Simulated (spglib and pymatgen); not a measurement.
Space group P6₃/mmc (No. 194); a = b = 4.144 Å, c = 5.476 Å, α = β = 90.00°, γ = 120.00°

```json
[
 {"atom": "Sn", "site": "2c", "symmetry": "-6m2", "x": "0.3333", "y": "0.6667", "z": "0.2500"},
 {"atom": "Pt", "site": "2a", "symmetry": "-3m.", "x": "0.0000", "y": "0.0000", "z": "0.0000"}
]
```

In a 2×2×2 supercell of the conventional cell, repeated periodically, the Pt atom at (0.0000, 0.0000, 0.0000) of the first cell is removed; no atom relaxes.

Q: What space group results, and how do the sites split?

A: Trigonal, point group -3m (order 12, from 24), Pearson symbol hP31. Sites in one of the equivalent settings:

Space group P-3m1 (No. 164); a = b = 8.2881 Å, c = 10.9512 Å, α = β = 90.00°, γ = 120.00°

```tsv
atom	site	symmetry	x	y	z
Sn	6i	.m.	0.3333	0.1667	0.3750
Sn	6i	.m.	0.1667	0.3333	0.1250
Sn	2d	3m.	0.3333	0.6667	0.3750
Sn	2d	3m.	0.6667	0.3333	0.1250
Pt	2c	3m.	0.0000	0.0000	0.2500
Pt	6i	.m.	0.5000	0.5000	0.2500
Pt	1b	-3m.	0.0000	0.0000	0.5000
Pt	3e	.2/m.	0.0000	0.5000	0.0000
Pt	3f	.2/m.	0.5000	0.5000	0.5000
```

The structure is the DFT-relaxed one (GGA, GGA+U or r2SCAN) of Materials Project entry mp-19856. Worked out with spglib and pymatgen to 0.01 Å.
